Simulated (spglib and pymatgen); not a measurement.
K2GeSe4: monoclinic, a = 12.0241 Å, b = 8.3364 Å, c = 9.0131 Å, α = 90.00°, β = 106.19°, γ = 90.00°.

Question: Compute d for (3 -1 1) and (-1 3 3) and their interplanar angle.

Answer: d(3 -1 1) = 2.988 Å, d(-1 3 3) = 2.040 Å, angle between normals 91.2°; both lie in the zone [-3 -5 4].

Question: Give the spacings of the planes (-2 3 0) and (-1 3 0) and the angle between them.

Answer: d(-2 3 0) = 2.504 Å, d(-1 3 0) = 2.702 Å, angle between normals 12.2°; both lie in the zone [0 0 -1].

Question: Give the spacings of the planes (121) and (100) and the angle between them.

Answer: d(121) = 3.451 Å, d(100) = 11.547 Å, angle between normals 65.8°; both lie in the zone [0 1 -2].

Structure: Materials Project mp-29022, relaxed with DFT. By spglib and pymatgen, symprec 0.01 Å.
